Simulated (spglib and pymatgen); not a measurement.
ZrGeRu structure problem

Space group Ima2 (No. 46); a = 7.506 Å, b = 11.673 Å, c = 6.782 Å, α = β = γ = 90.00°

```csv
atom,site,symmetry,x,y,z
Zr,4b,m..,0.2500,0.2778,0.2317
Zr,4b,m..,0.2500,0.6960,0.2022
Zr,4b,m..,0.2500,0.0018,0.0849
Ge,8c,1,0.5059,0.1675,0.0048
Ge,4b,m..,0.2500,0.0280,0.4952
Ru,8c,1,0.5305,0.1231,0.3797
Ru,4a,..2,0.0000,0.0000,0.7472
```

List the strongest reflections for Co Kα radiation (λ = 1.79026 Å).

Simulated powder pattern, Co Kα, λ = 1.79026 Å (kinematic, ideal powder, no thermal factors, no anomalous dispersion; the 30 strongest lines at most, above 1 %, up to 2θ = 90°):

| 2θ (°) | I/Imax (%) | hkl |
|---|---|---|
| 17.56 | 4.8 | (011) |
| 27.60 | 4.4 | (200) |
| 41.68 | 40 | (202) |
| 41.80 | 96 | (231) |
| 43.42 | 4.3 | (132) |
| 45.59 | 100 | (222) |
| 45.73 | 41 | (240) |
| 47.35 | 6.3 | (150) |
| 47.57 | 33 | (013) |
| 47.74 | 28 | (042) |
| 47.85 | 30 | (051) |
| 48.54 | 7.2 | (321) |
| 54.51 | 22 | (033) |
| 54.79 | 10 | (060) |
| 55.88 | 15 | (213) |
| 56.04 | 14 | (242) |
| 56.13 | 12 | (251) |
| 56.98 | 38 | (400) |
| 66.90 | 3.9 | (053) |
| 73.64 | 6.1 | (224) |
| 73.82 | 6.5 | (253) |
| 74.03 | 7.0 | (271) |
| 75.26 | 5.8 | (044) |
| 77.32 | 13 | (413) |
| 77.45 | 10 | (442) |
| 77.53 | 12 | (451) |
| 82.79 | 12 | (433) |
| 83.02 | 6.3 | (460) |
| 88.67 | 4.2 | (035) |
| 89.80 | 15 | (215) |

Coordinates from mp-637736 of the Materials Project (computed, not measured). Analysis: spglib and pymatgen, 0.01 Å.
